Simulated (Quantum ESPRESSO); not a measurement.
```yaml
crystal:
  lattice:
    - [0.00000, 5.91078, 5.91078]
    - [5.91078, 0.00000, 5.91078]
    - [5.91078, 5.91078, 0.00000]
  atoms:
    - { symbol: Rb, position: [0.75000, 0.75000, 0.75000] }
    - { symbol: Rb, position: [0.25000, 0.25000, 0.25000] }
    - { symbol: Rb, position: [0.50000, 0.50000, 0.50000] }
    - { symbol: Sc, position: [0.00000, 0.00000, 0.00000] }
    - { symbol: Br, position: [0.77506, 0.22494, 0.22494] }
    - { symbol: Br, position: [0.22494, 0.77506, 0.77506] }
    - { symbol: Br, position: [0.22494, 0.77506, 0.22494] }
    - { symbol: Br, position: [0.77506, 0.22494, 0.77506] }
    - { symbol: Br, position: [0.22494, 0.22494, 0.77506] }
    - { symbol: Br, position: [0.77506, 0.77506, 0.22494] }
```
Geometry: a computed entry of the Materials Project; it was not checked against measured cells. It is Rb3ScBr6 in Fm-3m; whether this form has been observed was not checked. Stability against distortions was not tested. The run has no spin polarisation.

A lattice sum over point charges, one formal value an element (Rb +1, Sc +3, Br -1), with no Sternheimer factor, costs far less than a self-consistent run. Taken along the main axis of each site's self-consistent tensor, it gives:

```json
[
 {"site": "Br (atoms 5, 6, 7, 8, 9, 10)", "V along that axis, point charges (a.u.)": "0.040"}
]
```

### Question
How do the values of the PAW reconstruction of the field gradient on a scalar-relativistic PBE ground state (a modified build of Quantum ESPRESSO, JTH datasets) compare?

### Answer
| site | Vzz, PAW (a.u.) | PAW over point charges |
|---|---|---|
| Br | 1.130 | 28 |
  Cores are frozen. Against all-electron runs on small test molecules, this scheme's |Vzz| missed by −5 % on Br.
